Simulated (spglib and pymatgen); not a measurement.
S: a form to analyse

Data:

```
CELL_PARAMETERS angstrom
      7.84837     0.00000     0.00000
     -3.92419     6.79689     0.00000
      0.00000     0.00000     4.37185
ATOMIC_POSITIONS crystal
  S  0.10747 0.10747 0.50000
  S  0.89253 0.00000 0.16667
  S  0.00000 0.89253 0.83333
  S  0.44971 0.68979 0.73359
  S  0.31021 0.75992 0.40026
  S  0.24008 0.55029 0.06692
  S  0.68979 0.44971 0.26641
  S  0.75992 0.31021 0.59974
  S  0.55029 0.24008 0.93308
```

### Question
Find the space group, the conventional cell and the occupied Wyckoff positions.

### Answer
Trigonal, point group 32, Pearson symbol hP9; the primitive cell holds 9 atoms. Sites, in one of the equivalent choices of origin:

Space group P3₂21 (No. 154); a = 7.848 Å, b = 7.848 Å, c = 4.372 Å, α = 90.00°, β = 90.00°, γ = 120.00°

| atom | site | symmetry | x | y | z |
|---|---|---|---|---|---|
| S | 3b | .2. | 0.1075 | 0.1075 | 0.5000 |
| S | 6c | 1 | 0.2401 | 0.5503 | 0.0669 |

Structure: Materials Project mp-555760, relaxed with DFT. By spglib and pymatgen, symprec 0.01 Å.
